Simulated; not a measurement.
**CaSiSe3 (built on the sites of a database entry of CaSiO3): a soft mode frozen in**

Wanted: the energy along a soft mode of CaSiSe3 (built on the sites of a database entry of CaSiO3) and the structure at the end.

Method: DFT PBEsol, scalar-relativistic, plane waves, PAW.

The structure was built from a prototype and need not be the compound's stable phase.

## Step 1: The starting structure

Symmetry: Pm-3m, No. 221, cubic system. Conventional cell: a = 4.849 Å, b = 4.849 Å, c = 4.849 Å, α = 90.00°, β = 90.00°, γ = 90.00°. Nearest to Ca lie 12 Se at 3.43 Å. Si has 6 Se at 2.42 Å nearest. Se has 2 Si at 2.42 Å and 4 Ca at 3.43 Å nearest. Farther neighbours and most contacts between anions are not listed.

## Step 2: The dispersion

The cell comes from relaxations at this level that are not shown. Stability and thermal properties need the whole zone. Linear response on a 2×2×2 q mesh gives force constants as far as a supercell of that size would.

The input, input.yaml:

```yaml
crystal:
  lattice:
    - [4.8490180453, 0.0, 0.0]
    - [0.0, 4.8490180453, 0.0]
    - [0.0, 0.0, 4.8490180453]
  atoms:
    - { symbol: Ca, position: [0.5, 0.5, 0.5] }
    - { symbol: Si, position: [0.0, 0.0, 0.0] }
    - { symbol: Se, position: [0.0, 0.5, 0.0] }
    - { symbol: Se, position: [0.0, 0.0, 0.5] }
    - { symbol: Se, position: [0.5, 0.0, 0.0] }
kpoints:
  mp_grid: { grid: [8, 8, 8] }
hamiltonian:
  xc: pbesol
scf:
  occupations: { method: methfessel_paxton, width: 0.2 }
output:
  eigenvalues: true
phonons:
  method: dfpt
  qmesh: [2, 2, 2]
  temperatures: { t_max: 1000, t_step: 50 }
  qpath:
    path:
      - [[0.0, 0.0, 0.0], [0.0, 0.5, 0.0], [0.5, 0.5, 0.0], [0.0, 0.0, 0.0], [0.5, 0.5, 0.5], [0.0, 0.5, 0.0]]
      - [[0.5, 0.5, 0.5], [0.5, 0.5, 0.0]]
    npoints: 10
```

Run with:

```sh
dft run input.yaml --threads 8 --pin off --max-ram 14336MiB --backend cpu --events-out ev --progress --plain --runs-dir out
```

Numbers of over 12 decimals in the logs are rounded to 6 here.

Output:

```text
Engine: dft, x86_64-unknown-linux-gnu
Pseudopotentials: kind: paw
Pseudopotential: Ca, paw, valence charge 10, recommended cutoff 420 eV (normal), Ca.paw
Pseudopotential: Si, paw, valence charge 4, recommended cutoff 420 eV (normal), Si.paw
Pseudopotential: Se, paw, valence charge 16, recommended cutoff 420 eV (normal), Se.paw
Functional definition: PBEsol
  exchange = pbesol_x
  correlation = pbesol_c
Crystal: 5 atoms, lattice volume = 114.015 Å³
Basis set: ecut = 420 eV, 2205 PW (Γ), exchange–correlation on 72×72×72 points (8 copies of the dense FFT grid, shifted against one another)
Bands: 38, of which v1, the nominal top of the filled ones, is band 31 counted from 1 (30 counted from 0)
Symmetry: 48 space group operations
k-points: 35 of 512
Non-local potential: Ca, projectors of the file, l = 0: 3, l = 1: 2, l = 2: 2
Non-local potential: Si, projectors of the file, l = 0: 2, l = 1: 2, l = 2: 2
Non-local potential: Se, projectors of the file, l = 0: 2, l = 1: 2, l = 2: 3, l = 3: 1
PAW form: soft (Blöchl's): semilocal exchange-correlation on the pseudo side does not see the compensation charge
PAW frozen core: Ca, regenerated for the run's functional, and the local potential with it (the file was generated under x = pbe(κ = 0.804, μ = 0.219515), c = pbe(β = 0.066725))
PAW frozen core: Si, regenerated for the run's functional, and the local potential with it (the file was generated under x = pbe(κ = 0.804, μ = 0.219515), c = pbe(β = 0.066725))
PAW frozen core: Se, regenerated for the run's functional, and the local potential with it (the file was generated under x = pbe(κ = 0.804, μ = 0.219515), c = pbe(β = 0.066725))
PAW one-centre angular grid: Ca, 110 points (default); XC on 64 Gauss nodes
PAW one-centre angular grid: Si, 110 points (default); XC on 64 Gauss nodes
PAW one-centre angular grid: Se, 590 points (default); XC on 64 Gauss nodes
Initial density: superposition of atomic densities (neutral atoms: chi_scale 0, normalization atom), corrected by the library's trained network
Initial wavefunctions: pseudopotential atomic-orbital guess
Functional: x = pbesol(κ = 0.804, μ = 0.123457), c = pbesol(β = 0.046)
SCF iter   1: F=—  HF=-18691.012123 eV  |F-HF|=—  |Δ(HF+E_count)|=         —  Δρ=3.93e-3  dr2=2.96e-2  ethr=1.77e-3  ⟨swp⟩=7.5  Hψ=5855  notcnv=0
preconditioner: auto → Kerker (q_TF=auto, 2.465 Å⁻¹)  [metal: Δε(μ)=0.016 eV  Ē_g=8.712 eV  σ=0.200 eV  W_gap=0.07  n_scr=26 (ndim 8)  ℏωp=17.0 eV  f_vac=0.000  D(μ)=2.57/eV (n_scr^D=18)]
SCF iter   2: F=—  HF=-18691.006208 eV  |F-HF|=—  |Δ(HF+E_count)|=   5.92e-3  S|Δr|=    0.00e0  Δρ=2.38e-3  dr2=1.38e-2  ethr=4.78e-5  ⟨swp⟩=2.3  Hψ=2526  notcnv=0
SCF iter   3: F=—  HF=-18691.003637 eV  |F-HF|=—  |Δ(HF+E_count)|=   2.57e-3  S|Δr|=    0.00e0  Δρ=8.25e-4  dr2=2.48e-3  ethr=2.23e-5  ⟨swp⟩=2.0  Hψ=1473  notcnv=0
SCF iter   4: F=—  HF=-18691.003108 eV  |F-HF|=—  |Δ(HF+E_count)|=   5.28e-4  S|Δr|=    0.00e0  Δρ=2.66e-4  dr2=1.91e-4  ethr=3.99e-6  ⟨swp⟩=2.0  Hψ=1678  notcnv=0
SCF iter   5: F=—  HF=-18691.003078 eV  |F-HF|=—  |Δ(HF+E_count)|=   3.07e-5  S|Δr|=    0.00e0  Δρ=9.33e-5  dr2=2.57e-5  ethr=3.09e-7  ⟨swp⟩=2.3  Hψ=2299  notcnv=0
SCF iter   6: F=—  HF=-18691.003075 eV  |F-HF|=—  |Δ(HF+E_count)|=   2.93e-6  S|Δr|=    0.00e0  Δρ=4.35e-5  dr2=2.55e-6  ethr=4.14e-8  ⟨swp⟩=2.0  Hψ=2354  notcnv=0
SCF iter   7: F=—  HF=-18691.003072 eV  |F-HF|=—  |Δ(HF+E_count)|=   2.42e-6  S|Δr|=    0.00e0  Δρ=8.77e-6  dr2=1.21e-7  ethr=4.12e-9  ⟨swp⟩=2.0  Hψ=2393  notcnv=0
SCF iter   8: F=—  HF=-18691.003072 eV  |F-HF|=—  |Δ(HF+E_count)|=   2.56e-9  S|Δr|=    0.00e0  Δρ=2.07e-6  dr2=6.34e-9  ethr=1.95e-10  ⟨swp⟩=2.9  Hψ=2312  notcnv=0
SCF iter   9: F=—  HF=-18691.003072 eV  |F-HF|=—  |Δ(HF+E_count)|=  8.48e-10  S|Δr|=    0.00e0  Δρ=3.67e-7  dr2=2.25e-10  ethr=1.02e-11  ⟨swp⟩=2.3  Hψ=2382  notcnv=0
SCF iter  10: F=—  HF=-18691.003072 eV  |F-HF|=—  |Δ(HF+E_count)|=  7.28e-12  S|Δr|=    0.00e0  Δρ=9.68e-8  dr2=1.43e-11  ethr=1.00e-12  ⟨swp⟩=2.0  Hψ=1599  notcnv=0
SCF iter  11: F=-18691.003072 eV  HF=-18691.003072 eV  |F-HF|=0.00e0  |Δ(HF+E_count)|=  3.64e-12  S|Δr|=    0.00e0  Δρ=2.95e-8  dr2=1.33e-12  ethr=1.00e-12  ⟨swp⟩=9.6  Hψ=5710  notcnv=0
SCF 1 converged in 11 iterations: F = -18691.003072 eV  dr2 = 1.33e-12
  greatest PAW one-centre occupation: 1.000 electrons in one spin orbital (limit 2), on the Se atom at site 4 (counted from 0), in its partial waves of l = 2
Initial density: read from a saved state, or passed on in memory by an earlier SCF of this step, an earlier step, the calling program or the single point that the run made first
iter 1 solved again at ethr=2.56e-7 eV; its pass at ethr=3.10e-3 eV (dr2=1.59e-4 eV) is discarded
SCF iter   1: F=—  HF=-18691.003073 eV  |F-HF|=—  |Δ(HF+E_count)|=         —  Δρ=5.77e-7  dr2=3.01e-10  ethr=2.56e-7  ⟨swp⟩=3.0  Hψ=8886  notcnv=0
eigensolver tolerance schedule: the retry pair's looser diagonalisation over-reported the residual by 528915.83 of it (diagonalisation noise at an unbounded share of the residual, at the tolerance the schedule requests for it); recorded, not acted on — ethr = c·dr2/N_el stays at c = 1.0e-1
preconditioner: auto → Kerker (q_TF=auto, 2.465 Å⁻¹)  [metal: Δε(μ)=0.016 eV  Ē_g=8.801 eV  σ=0.200 eV  W_gap=0.07  n_scr=26 (ndim 8)  ℏωp=17.0 eV  f_vac=0.000  D(μ)=2.60/eV (n_scr^D=18)]
SCF iter   2: F=—  HF=-18691.003072 eV  |F-HF|=—  |Δ(HF+E_count)|=   5.42e-7  S|Δr|=    0.00e0  Δρ=3.04e-7  dr2=1.00e-10  ethr=1.00e-12  ⟨swp⟩=3.9  Hψ=3656  notcnv=0
SCF iter   3: F=—  HF=-18691.003072 eV  |F-HF|=—  |Δ(HF+E_count)|=  5.09e-11  S|Δr|=    0.00e0  Δρ=1.91e-7  dr2=3.50e-11  ethr=1.00e-12  ⟨swp⟩=1.0  Hψ=1330  notcnv=0
SCF iter   4: F=—  HF=-18691.003072 eV  |F-HF|=—  |Δ(HF+E_count)|=  1.09e-11  S|Δr|=    0.00e0  Δρ=1.18e-7  dr2=1.31e-11  ethr=1.00e-12  ⟨swp⟩=1.0  Hψ=1330  notcnv=0
SCF iter   5: F=-18691.003072 eV  HF=-18691.003072 eV  |F-HF|=3.64e-12  |Δ(HF+E_count)|=  3.64e-12  S|Δr|=    0.00e0  Δρ=3.80e-8  dr2=1.23e-12  ethr=1.00e-12  ⟨swp⟩=3.5  Hψ=3205  notcnv=0
SCF 2 converged in 5 iterations: F = -18691.003072 eV  dr2 = 1.23e-12
phonons: the bands overlap, so this run is a metal and interpolates without the dipole-dipole term. If the crystal is really an insulator or semiconductor, its LO-TO splitting is missing
NSCF: frozen V_eff on 35 k-points
NSCF: frozen V_eff on 125 k-points
DFPT response loops at q = (0, 0, 0) (fractional): preconditioner auto → Kerker (q_TF=auto, 2.465 Å⁻¹) (partly filled bands, converged f_vac=0.000); β = 1.00, the filter's whole step (`scf.mixing.beta` (0.50) is not read by the response loops under this deck's `scf.mixing.preconditioner`; to damp them name `kerker` or `kerker_dos`, under which they read `scf.mixing.beta`, and type it under 1.00, their step now; both keys bind the ground state too); Broyden in place of MSR1
NSCF: frozen V_eff on 250 k-points
DFPT response loops at q = (0, 0, -0.5) (fractional): mixed as the last ones told, above
NSCF: frozen V_eff on 250 k-points
DFPT response loops at q = (0, -0.5, -0.5) (fractional): mixed as the last ones told, above
NSCF: frozen V_eff on 250 k-points
DFPT response loops at q = (-0.5, -0.5, -0.5) (fractional): mixed as the last ones told, above
SCF converged after 11 iterations
Stability not checked: this state was not tested for a lower state beside it, because cold or Methfessel-Paxton smearing, or corrected tetrahedra, fill the levels in a way that the test cannot read (fill_not_monotonic; see scf.lower_state_search)
Free energy (F): -18691.003072 eV
Harris-Foulkes:  -18691.003072 eV  (|F-HF|=0.00e0)
Internal energy: -18690.999543 eV  (E = F + TS)
E sigma→0 (E₀):  -18691.002190 eV
Entropy (-TS):   -0.003530 eV (-0.706 meV/atom)
Fermi energy:    8.565692 eV
--- Per-component energies (eV) ---
  E_band       = -1244.865439
  E_kinetic    = 676.125641
  E_local      = -8109.968817  (includes V_loc(G=0)·N_el)
  E_nonlocal   = -1689.052670
  E_hartree    = 3902.492640
  E_xc         = -502.634348
  E_vxc        = -514.194431  (∫ρ·V_xc dr)
  E_paw        = -6938.188537  (= ΣΔE_a)
  E_vpaw       = 587.241412  (= ΣTr[D̂ρ^β])
  E_aug_tail   = -0.001829  (compensation charges beyond the density's cutoff)
  E_ewald      = -6032.947329
  E_core_change = 3.175706  (= ΣΔE_core)
  E_smearing   = -0.003530  (= −TS)
  E_closure    = -0.000000  (closes the sum)
  Σ components = -18691.003072   (vs F -18691.003072, Δ=0.00e0)
--- Band table (eV; the first three rows and the last of 35) ---
  k-point 0: bands = [... 27 lower, 7.4456, 7.4456, 7.7353, 7.7353, 7.7353, 10.8391, 10.8762, 10.8762, ... 3 higher]
  k-point 1: bands = [... 27 lower, 7.2634, 7.2634, 7.4888, 7.6489, 7.6489, 10.9807, 11.1837, 11.1978, ... 3 higher]
  k-point 2: bands = [... 27 lower, 6.8029, 6.8710, 7.3583, 7.5497, 7.5497, 11.2678, 11.3522, 11.8469, ... 3 higher]
  k-point 34: bands = [... 27 lower, 7.0651, 9.1676, 9.1676, 9.1676, 10.2858, 10.3481, 10.3481, 10.3481, ... 3 higher]
--- Phonons (Γ-DFPT): 4 representative perturbations + reference (Σ response iterations 12) ---
  ASR residual: 9.367e-6 → 0.000e0 eV/Å²; symmetrization residual: 3.966e-6 eV/Å²
  ASR residual per site (eV/Å²): 1.25e-6 9.37e-6 5.81e-6 5.81e-6 5.81e-6
  Γ frequencies (cm⁻¹): -102.53 -102.53 -102.53 -42.18 -42.18 -42.18 -38.98 -38.98 -38.98 0.00 0.00 0.00 226.49 226.49 226.49
--- Phonons (arbitrary-q DFPT): 4 irreducible q on the 2×2×2 mesh ---
  q = [0.0000, 0.0000, 0.0000] (star 1, of the zone-centre solve; hermiticity 9.45e-7, symmetrization 6.00e-12): -102.53 -102.53 -102.53 -42.18 -42.18 -42.18 -38.98 -38.98 -38.98 -0.00 -0.00 0.00 226.49 226.49 226.49
  q = [0.0000, 0.0000, -0.5000] (star 3, 9 solved perturbations in 975 linear systems a pass and spin channel, the states on 125 of 512 k-point pairs; hermiticity 6.27e-7, symmetrization 7.75e-12): -98.69 -84.73 -72.50 -72.50 -68.13 -68.13 -20.72 -20.72 46.86 46.86 48.35 190.71 222.60 222.60 282.66
  q = [0.0000, -0.5000, -0.5000] (star 3, 9 solved perturbations in 975 linear systems a pass and spin channel, the states on 125 of 512 k-point pairs; hermiticity 8.14e-7, symmetrization 1.00e-12): -103.27 -103.27 -93.62 -59.79 -59.79 -21.76 40.43 40.43 71.17 75.03 171.22 194.82 214.55 306.44 306.44
  q = [-0.5000, -0.5000, -0.5000] (star 1, 4 solved perturbations in 350 linear systems a pass and spin channel, the states on 125 of 512 k-point pairs; hermiticity 1.81e-7, symmetrization 6.96e-12): -100.50 -100.50 -100.50 -69.14 -69.14 -69.14 69.69 69.69 69.69 166.74 166.74 210.38 324.75 324.75 324.75
  sum rule: each row above includes the acoustic sum rule's correction from the zone centre's row sums; it moved no ω² by more than (0.30 cm⁻¹)²
  mesh force constants: q→R imaginary residual 3.71e-18; ASR residual 9.367e-6 → 0.000e0 eV/Å²; symmetrization residual 1.243e-14 eV/Å²
  interpolated dispersion: 62 rows × 15 modes
  density of states and harmonic sums: on the 14×14×14 q-mesh, interpolated from the force constants of a 2×2×2 supercell (no non-analytic term)
  largest difference from the sums on the solved wave vectors: F 1.91e-1 eV, S 2.65e-4 and C_V 7.42e-5 eV/K
  zero-point energy: 0.079977 eV/cell   skipped modes (ω ≤ 0): 812, of them read as no rigid motion or as one in doubt: 809 (6.639e0 modes/cell left out, lowest -103.27 cm⁻¹)   left out of the sums: 4.43e-1 of the cell's modes: C_V's classical limit lies that fraction below 3 k_B per atom; for a crystal, a wire or a layer, F and S can be off by more, and a phonons.interpolated_qmesh denser along its periods is the remedy for the sampling
```

Elapsed: 85 s, on 8 threads of Intel Xeon 6975P-C (Granite Rapids), shared host; peak memory 1.8 GiB.

This step gave:

```yaml
volume_per_atom: 22.80 Å³
gap_on_the_k_mesh: 0 eV
sum_rule_residual_before_enforcement: 9.37e-6 eV/Å²
lowest_frequency_on_the_path: -103.3 cm⁻¹
point_group: m-3m
highest_frequency_on_the_path_or_at_a_solved_wavevector: 324.8 cm⁻¹
highest_optical_mode_at_the_zone_centre_no_lo_to_term: 226.5 cm⁻¹
lowest_optical_zone_centre_mode: -102.5 cm⁻¹
lowest_mode_on_the_q_mesh_acoustic_modes_at_gamma_apart: -103.3 cm⁻¹
```

Frequencies (cm⁻¹) solved at each irreducible wavevector; negative means imaginary. Frequencies by wavevector, by row:

```tsv
q in reciprocal lattice units	star	mode 1	mode 2	mode 3	mode 4	mode 13	mode 14	mode 15
0 0 0	1	-102.5	-102.5	-102.5	-42.2	226.5	226.5	226.5
0 0 -0.5	3	-98.7	-84.7	-72.5	-72.5	222.6	222.6	282.7
0 -0.5 -0.5	3	-103.3	-103.3	-93.6	-59.8	214.6	306.4	306.4
-0.5 -0.5 -0.5	1	-100.5	-100.5	-100.5	-69.1	324.8	324.8	324.8
```

Interpolated from a 2×2×2 q mesh. The phonon branches at the labelled points (cm⁻¹):

```tsv
point	branch 1	branch 2	branch 3	branch 4	branch 12	branch 13	branch 14	branch 15
Γ	-102	-102	-102	-42	0	226	226	226
halfway	-92	-92	-82	-76	144	224	224	246
X	-99	-85	-72	-72	191	223	223	283
halfway	-100	-96	-85	-67	189	219	254	295
M	-103	-103	-94	-60	195	214	306	306
halfway	-94	-83	-82	-78	156	222	249	251
Γ	-102	-102	-102	-42	0	226	226	226
halfway	-91	-91	-88	-64	169	252	252	256
R	-100	-100	-100	-69	210	325	325	325
halfway	-99	-97	-88	-70	191	255	258	305
X	-99	-85	-72	-72	191	223	223	283
jump to R	-100	-100	-100	-69	210	325	325	325
halfway	-100	-100	-97	-66	201	260	316	316
M	-103	-103	-94	-60	195	214	306	306
```

Symmetry leaves 4 wavevectors to solve. The lowest mode among them, the acoustic zeros apart, lies at q = (0, -0.5, -0.5) and is imaginary, 103.3i cm⁻¹, so the energy falls along it.

## Step 3: The mode frozen in, largest atomic shift 0 Å

The mode followed lies at Γ with frequency 102.5i cm⁻¹ and is 3-fold degenerate, one of the unstable modes though not the softest. At small amplitude the distorted cell has space group no. 160 by a symmetry search on the positions. The undistorted cell that holds it gives the zero of energy on the same k mesh.

input.yaml, the sections that differ from step 2:

```yaml
output:
  forces: true
  stress: true
  eigenvalues: true
# crystal, kpoints, hamiltonian, scf: as in step 2
# phonons: removed
```

Output:

```text
[...]
Crystal: 5 atoms, lattice volume = 114.015 Å³
Basis set: ecut = 420 eV, 2205 PW (Γ), exchange–correlation on 72×72×72 points (8 copies of the dense FFT grid, shifted against one another)
Bands: 38, of which v1, the nominal top of the filled ones, is band 31 counted from 1 (30 counted from 0)
Symmetry: 48 space group operations
[...]
k-points: 35 of 512
[...]
k-point 0: bands = [... 27 lower, 7.4456, 7.4456, 7.7353, 7.7353, 7.7353, 10.8391, 10.8761, 10.8761, ... 3 higher]
  k-point 1: bands = [... 27 lower, 7.2634, 7.2634, 7.4888, 7.6489, 7.6489, 10.9807, 11.1837, 11.1978, ... 3 higher]
  k-point 2: bands = [... 27 lower, 6.8029, 6.8710, 7.3583, 7.5497, 7.5497, 11.2678, 11.3521, 11.8468, ... 3 higher]
  k-point 34: bands = [... 27 lower, 7.0651, 9.1676, 9.1676, 9.1676, 10.2857, 10.3481, 10.3481, 10.3481, ... 3 higher]
[key lines of the parts left out:]
SCF converged after 8 iterations
Free energy (F): -18691.003072 eV
Fermi energy:    8.565694 eV
P = ⅓ Tr σ = 0.0025 GPa (0.025 kbar)
```

Run time: 0.81 s. Hardware: 8 threads; peak memory 0.61 GiB.

This step gave:

* pressure: 0.002489 GPa
* energy from the undistorted cell: 0 meV/atom

The run ends at a pressure of 0.00 GPa.

## Step 4: The mode frozen in, largest atomic shift 0.45 Å

The atoms are moved along the unstable eigenvector, the largest shift by 0.45 Å, with the cell fixed.

input.yaml, the sections that differ from step 3:

```yaml
crystal:
  lattice:
    - [4.8490180453, 0.0, 0.0]
    - [0.0, 4.8490180453, 0.0]
    - [0.0, 0.0, 4.8490180453]
  atoms:
    - { symbol: Ca, position: [0.4671709054, 0.5328290946, 0.5328290946] }
    - { symbol: Si, position: [-0.0535794296, 0.0535794296, 0.0535794296] }
    - { symbol: Se, position: [0.0238551413, 0.5119946054, -0.0238551413] }
    - { symbol: Se, position: [0.0238551413, -0.0238551413, 0.5119946054] }
    - { symbol: Se, position: [0.4880053946, -0.0238551413, -0.0238551413] }
# kpoints, hamiltonian, scf, output: as in step 3
```

Output:

```text
[...]
Crystal: 5 atoms, lattice volume = 114.015 Å³
Basis set: ecut = 420 eV, 2205 PW (Γ), exchange–correlation on 72×72×72 points (8 copies of the dense FFT grid, shifted against one another)
Bands: 38, of which v1, the nominal top of the filled ones, is band 31 counted from 1 (30 counted from 0)
Symmetry: 6 space group operations
[...]
k-points: 65 of 512 (time reversal used)
[...]
k-point 0: bands = [... 27 lower, 7.0480, 7.5482, 7.6995, 7.6995, 7.9769, 10.5629, 10.8172, 11.0248, ... 3 higher]
  k-point 1: bands = [... 27 lower, 6.9231, 7.3098, 7.5487, 7.6279, 7.8707, 10.7561, 11.0368, 11.2715, ... 3 higher]
  k-point 2: bands = [... 27 lower, 6.5740, 6.8878, 7.4922, 7.5379, 7.8156, 11.0923, 11.3031, 11.9359, ... 3 higher]
  k-point 64: bands = [... 27 lower, 7.0348, 8.9172, 8.9172, 9.2386, 10.0349, 10.8820, 11.1772, 11.1772, ... 3 higher]
[key lines of the parts left out:]
SCF converged after 8 iterations
Free energy (F): -18691.144752 eV
Fermi energy:    8.592297 eV
P = ⅓ Tr σ = 1.6927 GPa (16.927 kbar)
```

Run time: 1.9 s. Hardware: 8 threads; peak memory 0.63 GiB; 13 s of CPU time.

This step gave:

```
pressure                         : 1.693 GPa
energy from the undistorted cell : -28.20 meV/atom
```

The energy, extrapolated to zero smearing, is -28.20 meV/atom against the undistorted cell.

The run ends at a pressure of 1.69 GPa, with forces up to 0.085 eV/Å.

## Step 5: Energy along the mode, all amplitudes (two of the runs are shown above)

An imaginary frequency means negative curvature, so the energy should fall and then rise again as anharmonic terms take over.

This step gave:

```yaml
depth_at_the_lowest_point_sampled: 28.20 meV/atom
largest_atomic_shift_at_that_point: 0.45 Å
```

Table of energy from the parent by largest atomic shift:

```tsv
largest atomic shift (Å)	energy from the parent (meV/atom)
0.000	0
0.040	-0.479
0.080	-1.89
0.140	-5.56
0.220	-12.5
0.320	-22.0
0.450	-28.2
0.600	-10.0
```

Displacement at unit largest shift by atom:

```tsv
atom	x (Å)	y (Å)	z (Å)	size
Ca1	-0.354	0.354	0.354	0.613
Si2	-0.577	0.577	0.577	0.999
Se3	0.257	0.129	-0.257	0.386
Se4	0.257	-0.257	0.129	0.386
Se5	-0.129	-0.257	-0.257	0.386
```

The lowest of the steps tried is at 0.45 Å, 28.2 meV/atom below the parent; the bottom of the well need not coincide with a step.

[end of part 1 of 3]

[Logs are printed without paths, hosts, clocks, repeated set-up lines and the standing remarks that a program may print on its own settings, such as how far it seeks lower states.]

[Hosts, paths, dates, database ids (printed as entryN), source tags and the programs' standing remarks are cut or masked in the printed files.]
